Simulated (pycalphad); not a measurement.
Computed with pycalphad from the COST 507 light-alloy database (1999), at 1 atm. The database dates from 1999; later assessments differ in places, in temperatures and in the compounds included. Diffusion is slow at the low end, where real alloys seldom reach equilibrium.

Molar enthalpy of Mn-60.15Ti (wt.%) in equilibrium (SER reference):

```tsv
T (°C)	H (kJ/mol)	phases
1877	76.63	liquid
1802	73.11	liquid
1727	69.59	liquid
1652	66.07	liquid
1577	62.56	liquid
1502	59.08	liquid
1427	55.64	liquid
1352	52.27	liquid
1277	48.97	liquid
1202	45.77	liquid
1127	33.61	bcc + BETA_TIMN
1052	30.78	bcc + BETA_TIMN
977	28.01	bcc + BETA_TIMN
902	25.05	bcc + ALPHA_TIMN
827	22.37	ALPHA_TIMN + bcc
752	19.76	ALPHA_TIMN + bcc
677	17.20	ALPHA_TIMN + bcc
602	14.71	ALPHA_TIMN + bcc
527	10.56	ALPHA_TIMN + hcp
452	8.14	ALPHA_TIMN + hcp
377	5.80	ALPHA_TIMN + hcp
302	3.52	ALPHA_TIMN + hcp
227	1.32	ALPHA_TIMN + hcp
```

Cooling from 1202 °C to 1127 °C, across the freezing range, releases 12.2 kJ/mol, or 241 J/g. The slope is 43 J/(mol K) in the liquid and 38 J/(mol K) just below the solidus, where it includes any heat of precipitation. Liquidus 1196 °C, solidus 1182 °C. Changes were sought between steps of 75 K, so a narrower field can be missed.

Database names, with the compositions (at.%) that they take in these runs: BETA_TIMN: Mn 52 Ti 48; ALPHA_TIMN: Mn 50 Ti 50.
